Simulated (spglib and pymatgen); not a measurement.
```cif
data_Ba4Co4O20Yb8
_chemical_formula_sum 'Ba4 Yb8 Co4 O20'
_space_group_name_H-M_alt 'Pnma'
_space_group_IT_number 62
_space_group_name_Hall '-P 2ac 2n'
_cell_length_a 12.16244
_cell_length_b 5.65861
_cell_length_c 7.02725
_cell_angle_alpha 90.000
_cell_angle_beta 90.000
_cell_angle_gamma 90.000
loop_
_atom_site_label
_atom_site_type_symbol
_atom_site_symmetry_multiplicity
_atom_site_Wyckoff_symbol
_atom_site_fract_x
_atom_site_fract_y
_atom_site_fract_z
_atom_site_occupancy
Ba1 Ba 4 c 0.10542 0.75000 0.07158 1
Yb1 Yb 4 c 0.07440 0.25000 0.39419 1
Yb2 Yb 4 c 0.29817 0.25000 0.11678 1
Co1 Co 4 c 0.15327 0.25000 0.80754 1
O1 O 4 c 0.10252 0.25000 0.05500 1
O2 O 8 d 0.23442 0.51855 0.34246 1
O3 O 8 d 0.06581 0.02350 0.68158 1
```

Question: Do the factor-group analysis of the Γ-point phonons.

Answer: Point group mmm, 36 atoms in the primitive cell, 108 modes. Γ = 16Ag + 11B1g + 16B2g + 11B3g + 11Au + 16B1u + 11B2u + 16B3u. Acoustic: B1u + B2u + B3u. IR active: 15B1u + 10B2u + 15B3u. Raman active: 16Ag + 11B1g + 16B2g + 11B3g. Silent: 11Au. (Labels as in phonopy's character tables, standard setting.)

Structure: Materials Project mp-21083, relaxed with DFT. Worked out with spglib and pymatgen to 0.01 Å.
